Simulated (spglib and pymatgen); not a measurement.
**Gd(Re2Si)2 in P4₂/mnm**

```cif
data_Gd2Re8Si4
_chemical_formula_sum 'Gd2 Si4 Re8'
_space_group_name_H-M_alt 'P42/mnm'
_space_group_IT_number 136
_space_group_name_Hall '-P 4n 2n'
_cell_length_a 7.38358
_cell_length_b 7.38358
_cell_length_c 4.13750
_cell_angle_alpha 90.000
_cell_angle_beta 90.000
_cell_angle_gamma 90.000
loop_
_atom_site_label
_atom_site_type_symbol
_atom_site_symmetry_multiplicity
_atom_site_Wyckoff_symbol
_atom_site_fract_x
_atom_site_fract_y
_atom_site_fract_z
_atom_site_occupancy
Gd1 Gd 2 b 0.00000 0.00000 0.50000 1
Si1 Si 4 g 0.29028 0.29028 0.50000 1
Re1 Re 8 i 0.09344 0.34265 0.00000 1
```

Question: How many optical modes are there at Γ, of which symmetry, and which show in IR and Raman spectra?

Answer: Point group 4/mmm, 14 atoms in the primitive cell, 42 modes. Γ = 3A1g + 3A2g + 3B1g + 3B2g + 3Eg + A1u + 3A2u + 3B1u + B2u + 8Eu. Acoustic: A2u + Eu. IR active: 2A2u + 7Eu. Raman active: 3A1g + 3B1g + 3B2g + 3Eg. Silent: 3A2g + A1u + 3B1u + B2u. (Labels as in phonopy's character tables, standard setting.)

Structure: Materials Project mp-1105253, relaxed with DFT. Analysis: spglib and pymatgen, 0.01 Å.
